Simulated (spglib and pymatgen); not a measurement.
```cif
data_O14Ru2Sr6Ti2
_chemical_formula_sum 'Sr6 Ti2 Ru2 O14'
_space_group_name_H-M_alt 'I4mm'
_space_group_IT_number 107
_space_group_name_Hall 'I 4 -2'
_cell_length_a 3.94745
_cell_length_b 3.94745
_cell_length_c 20.61693
_cell_angle_alpha 90.000
_cell_angle_beta 90.000
_cell_angle_gamma 90.000
loop_
_atom_site_label
_atom_site_type_symbol
_atom_site_symmetry_multiplicity
_atom_site_Wyckoff_symbol
_atom_site_fract_x
_atom_site_fract_y
_atom_site_fract_z
_atom_site_occupancy
Sr1 Sr 2 a 0.00000 0.00000 0.50170 1
Sr2 Sr 2 a 0.00000 0.00000 0.68390 1
Sr3 Sr 2 a 0.00000 0.00000 0.31460 1
Ti1 Ti 2 a 0.00000 0.00000 0.09820 1
Ru1 Ru 2 a 0.00000 0.00000 0.90270 1
O1 O 2 a 0.00000 0.00000 0.80300 1
O2 O 2 a 0.00000 0.00000 0.19330 1
O3 O 2 a 0.00000 0.00000 0.00180 1
O4 O 4 b 0.00000 0.50000 0.40370 1
O5 O 4 b 0.00000 0.50000 0.09680 1
```

Q: Decompose the zone-centre vibrations into irreducible representations and say which are IR or Raman active.

A: Point group 4mm, 12 atoms in the primitive cell, 36 modes. Γ = 10A1 + 2B1 + 12E. Acoustic: A1 + E. IR active: 9A1 + 11E. Raman active: 9A1 + 2B1 + 11E. Silent: none. (Labels as in phonopy's character tables, standard setting.)

Q: Can this crystal be polar, piezoelectric or chiral, and how many independent tensor components has it?

A: 
```
Property                                                                               Result
------------------------  -------------------------------------------------------------------
Point group                                                                               4mm
Centre of inversion                                                                        no
Chiral (Sohncke) group                                                                     no
Spontaneous polarisation                                                allowed, components z
Dielectric tensor                                       2 independent; non-zero ε11, ε22, ε33
Piezoelectric tensor                          3 independent; non-zero d15, d24, d31, d32, d33
Elastic tensor            6 independent; non-zero C11, C12, C13, C22, C23, C33, C44, C55, C66
```

(Cartesian frame: a along x, b in the xy plane; Voigt indices.)

Structure: Materials Project mp-1218471, relaxed with DFT. Worked out with spglib and pymatgen to 0.01 Å.
